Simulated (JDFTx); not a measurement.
SrMg(110) slab cut from bulk SrMg (space group Pm-3m, indices of the conventional cell, lattice of the Materials Project entry mp-2564, not re-optimised): 8 atoms in 4 planes, a 1x1 cell of 24.83 Å² (|a| = 4.190, |b| = 5.926 Å), 8.9 Å between the outermost planes, Mg/Sr outermost, slab composition Sr4Mg4, cell height 24.9 Å, 6×4×1 k mesh, Fermi smearing 0.01 Ha, no spin polarisation. Whether this polymorph is the ambient one wasn't checked.

All numbers are PBE, GBRV ultrasoft potentials, plane waves to 20/100 Ha results from JDFTx (a modified build), not measurements. Vacuum. The outer atoms relax from bulk positions, keeping the cell's symmetry; the lattice is not PBE's own optimum in this code, and that strain can shift the moves by a few hundredths of an ångström. Input:

```
lattice \
  7.9185571745 0.0000000000 0.0000000000 \
  0.0000000000 11.1985309418 0.0000000000 \
  0.0000000000 0.0000000000 47.0541805032
coords-type Lattice
ion Mg 0.0000000000 0.5000000000 -0.1784941980 1
ion Mg 0.0000000000 0.0000000000 -0.0594980660 0
ion Mg 0.0000000000 0.5000000000 0.0594980660 0
ion Mg 0.0000000000 0.0000000000 0.1784941980 1
ion Sr 0.5000000000 0.0000000000 -0.1784941980 1
ion Sr 0.5000000000 0.5000000000 -0.0594980660 0
ion Sr 0.5000000000 0.0000000000 0.0594980660 0
ion Sr 0.5000000000 0.5000000000 0.1784941980 1
ion-species pseudo/mg_pbe_v1.4.upf
ion-species pseudo/sr_pbe_v1.upf
elec-cutoff 20 100
elec-ex-corr gga-PBE
coulomb-interaction Slab 001
coulomb-truncation-embed 0 0 0
kpoint-folding 6 4 1
elec-smearing Fermi 0.01
lcao-params 10
elec-n-bands 55
electronic-scf nIterations 100 energyDiffThreshold 1e-07
ionic-minimize nIterations 10 energyDiffThreshold 1e-5 knormThreshold 4e-4
dump-name vac.$VAR
dump End State Ecomponents EigStats BandEigs Forces ElecDensity IonicPositions Fillings Kpoints Dtot
```

How far do the free atoms of the upper face move along the normal, and how much energy is released?

Sr (atom 8) 0.02 Å, Mg (atom 4) -0.12 Å (positive: outward). The free energy falls by 0.016 eV per cell, 5 mJ/m².
